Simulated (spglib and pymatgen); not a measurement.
Total pair distribution g(r) of the ideal crystal, all pairs weighted alike, broadened by a Gaussian of σ = 0.08 Å:

```csv
r (Å),g(r)
2.2,0.00
2.3,0.03
2.4,0.27
2.5,0.52
2.6,0.21
2.7,0.02
2.8,0.20
2.9,1.74
3.0,4.05
3.1,4.05
3.2,2.99
3.3,1.15
3.4,0.21
3.5,0.21
3.6,1.11
3.7,2.02
3.8,1.38
3.9,0.65
4.0,0.42
4.1,1.34
4.2,2.10
4.3,0.80
4.4,0.07
4.5,0.00
4.6,0.04
4.7,0.27
4.8,0.59
4.9,0.67
5.0,0.88
5.1,1.33
5.2,1.17
5.3,1.08
5.4,1.69
5.5,1.75
5.6,1.25
5.7,1.30
5.8,1.55
5.9,0.91
6.0,0.44
```

**Question.** Pick the candidate that matches the pair distribution.
(A) MgSe, Fm-3m (No. 225), a = b = c = 5.4675 Å, α = β = γ = 90.00°
(B) PmSe2, P2₁/c (No. 14), a = 8.4633 Å, b = 4.1670 Å, c = 8.3822 Å, α = γ = 90.00°, β = 90.20°
(C) PmSe, Fm-3m (No. 225), a = b = c = 5.9211 Å, α = β = γ = 90.00°
(D) PmMg, Pm-3m (No. 221), a = b = c = 3.8693 Å, α = β = γ = 90.00°

**Answer.** B, PmSe2, P2₁/c (No. 14), a = 8.4633 Å, b = 4.1670 Å, c = 8.3822 Å, α = γ = 90.00°, β = 90.20°

Other candidates: PmMg, DFT-relaxed, Materials Project mp-569593; MgSe, DFT-relaxed, Materials Project mp-10760; PmSe, DFT-relaxed, Materials Project mp-1232234.

Structure: Materials Project mp-1232221, relaxed with DFT. Analysis: spglib and pymatgen, 0.01 Å.
